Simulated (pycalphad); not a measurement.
Computed with pycalphad from the COST 507 light-alloy database (1999), at 1 atm. The database dates from 1999; later assessments differ in places, in temperatures and in the compounds included. Kinetics are ignored, which matters at the lower temperatures.

Molar enthalpy of Li-51.7Al (at.%) in equilibrium (SER reference):

```
T (°C)  H (kJ/mol)  phases
------  ----------  ------
1327         35.20  LIQUID
1252         32.90  LIQUID
1177         30.61  LIQUID
1102         28.32  LIQUID
1027         26.04  LIQUID
952          23.76  LIQUID
877          21.49  LIQUID
802          19.21  LIQUID
752          17.70  LIQUID
727          16.94  LIQUID
677          -0.63    ALLI
652          -1.49    ALLI
577          -4.02    ALLI
502          -6.42    ALLI
427          -8.71    ALLI
352         -10.92    ALLI
277         -13.08    ALLI
202         -15.22    ALLI
127         -17.29    ALLI
```

Cooling from 727 °C to 677 °C, across the freezing range, releases 17.6 kJ/mol, or 1020 J/g. The slope is 30 J/(mol K) in the liquid and 35 J/(mol K) just below the solidus, where it includes any heat of precipitation. Liquidus 704 °C, solidus 691 °C. Changes were sought between steps of 25 K, so a narrower field can be missed.

Database names, with the compositions (at.%) that they take in these runs: ALLI: Al 51 Li 48.
